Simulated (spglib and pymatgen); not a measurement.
# CaNi5 structure problem

Given:

```xyz
12
Lattice="-3.9121 4.2500 2.4778 3.9121 -4.2500 2.4778 3.9121 4.2500 -2.4778" Properties=species:S:1:pos:R:3 pbc="T T T"
Ca     0.0000     2.1250     3.6186
Ca     3.9121     2.1250    -1.1408
Ni     3.9121     0.7067     1.3846
Ni     0.0000     3.5433     1.0932
Ni     3.9121     3.5433     1.3846
Ni     0.0000     0.7067     1.0932
Ni     1.9561     2.1250     1.2389
Ni    -1.9561     2.1250     1.2389
Ni     1.8802     0.0000     2.4778
Ni     2.0319     4.2500     0.0000
Ni     2.0319     0.0000     0.0000
Ni     5.7924     0.0000     0.0000
```

### Question
Find the space group, the conventional cell and the occupied Wyckoff positions.

### Answer
Orthorhombic, point group mmm, Pearson symbol oI24; the primitive cell holds 12 atoms. Sites, in one of the equivalent choices of origin:

Space group Imma (No. 74); a = 7.8242 Å, b = 8.4999 Å, c = 4.9555 Å, α = β = γ = 90.00°

```csv
atom,site,symmetry,x,y,z
Ca,4e,mm2,0.0000,0.2500,0.2698
Ni,8h,m..,0.0000,0.5831,0.2206
Ni,4d,.2/m.,0.2500,0.2500,0.7500
Ni,8f,2..,0.2597,0.0000,0.0000
```

The structure is the DFT-relaxed one (GGA, GGA+U or r2SCAN) of Materials Project entry mp-1101884. (spglib and pymatgen; tolerance 0.01 Å.)
